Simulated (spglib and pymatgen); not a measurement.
**LuAl: a form to analyse**

The cell below is in an arbitrary setting: basis, origin, orientation and order of atoms are not standard.

```yaml
crystal:
  lattice:
    - [5.71793, 0.00000, 5.49251]
    - [0.00000, 11.13313, 5.49251]
    - [0.00000, 0.00000, 5.49251]
  atoms:
    - { symbol: Al, position: [0.88531, 0.06280, 0.35030] }
    - { symbol: Al, position: [0.02655, 0.56280, 0.70906] }
    - { symbol: Al, position: [0.29937, 0.40919, 0.83985] }
    - { symbol: Al, position: [0.61249, 0.21641, 0.21951] }
    - { symbol: Al, position: [0.29937, 0.71641, 0.03263] }
    - { symbol: Al, position: [0.88531, 0.06280, 0.85030] }
    - { symbol: Al, position: [0.02655, 0.56280, 0.20906] }
    - { symbol: Al, position: [0.61249, 0.90919, 0.02673] }
    - { symbol: Lu, position: [0.11462, 0.29541, 0.63838] }
    - { symbol: Lu, position: [0.56044, 0.48209, 0.00588] }
    - { symbol: Lu, position: [0.11462, 0.83019, 0.60360] }
    - { symbol: Lu, position: [0.35142, 0.14351, 0.05348] }
    - { symbol: Lu, position: [0.56044, 0.64351, 0.34446] }
    - { symbol: Lu, position: [0.35142, 0.98209, 0.71490] }
    - { symbol: Lu, position: [0.79724, 0.33019, 0.42098] }
    - { symbol: Lu, position: [0.79724, 0.79541, 0.45576] }
```

### Question
Reduce this cell to its standard setting and name the space group.

### Answer
Orthorhombic, point group mmm, Pearson symbol oP16; the primitive cell holds 16 atoms. Sites, in one of the equivalent choices of origin:

Space group Pbcm (No. 57); a = 5.718 Å, b = 11.133 Å, c = 5.493 Å, α = β = γ = 90.00°

| atom | site | symmetry | x | y | z |
|---|---|---|---|---|---|
| Lu | 4d | ..m | 0.3955 | 0.1693 | 0.2500 |
| Lu | 4d | ..m | 0.1587 | 0.4826 | 0.2500 |
| Al | 4c | 2.. | 0.0706 | 0.7500 | 0.0000 |
| Al | 4d | ..m | 0.6566 | 0.4036 | 0.2500 |

Structure: Materials Project mp-16507, relaxed with DFT. Analysis: spglib and pymatgen, 0.01 Å.
